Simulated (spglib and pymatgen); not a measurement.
Space group Fm-3m (No. 225); a = 11.6916 Å, b = 11.6916 Å, c = 11.6916 Å, α = 90.00°, β = 90.00°, γ = 90.00°

```json
[
 {"atom": "Cs", "site": "8c", "symmetry": "-43m", "x": "0.2500", "y": "0.2500", "z": "0.2500"},
 {"atom": "Rb", "site": "4b", "symmetry": "m-3m", "x": "0.5000", "y": "0.5000", "z": "0.5000"},
 {"atom": "Sm", "site": "4a", "symmetry": "m-3m", "x": "0.0000", "y": "0.0000", "z": "0.0000"},
 {"atom": "Cl", "site": "24e", "symmetry": "4m.m", "x": "0.0000", "y": "0.0000", "z": "0.2310"}
]
```

Problem. Compute the powder pattern for Fe Kα radiation (λ = 1.93735 Å).

Solution. Simulated powder pattern, Fe Kα, λ = 1.93735 Å (kinematic, ideal powder, no thermal factors, no anomalous dispersion; the 30 strongest lines at most, above 1 %, up to 2θ = 90°):

| 2θ (°) | d (Å) | I/Imax (%) | hkl |
|---|---|---|---|
| 16.50 | 6.750 | 9.2 | (111) |
| 19.08 | 5.846 | 2.0 | (200) |
| 27.11 | 4.134 | 100 | (220) |
| 31.90 | 3.525 | 2.1 | (311) |
| 33.36 | 3.375 | 13 | (222) |
| 38.71 | 2.923 | 56 | (400) |
| 47.89 | 2.387 | 44 | (422) |
| 51.00 | 2.250 | 3.0 | (511)+(333) |
| 55.90 | 2.067 | 37 | (440) |
| 58.70 | 1.976 | 2.1 | (531) |
| 63.20 | 1.849 | 22 | (620) |
| 66.68 | 1.763 | 3.8 | (622) |
| 70.06 | 1.688 | 12 | (444) |
| 72.55 | 1.637 | 1.7 | (551)+(711) |
| 76.63 | 1.562 | 26 | (642) |
| 83.03 | 1.461 | 6.0 | (800) |
| 89.34 | 1.378 | 13 | (822)+(660) |

Structure: Materials Project mp-1112118, relaxed with DFT. (spglib and pymatgen; tolerance 0.01 Å.)
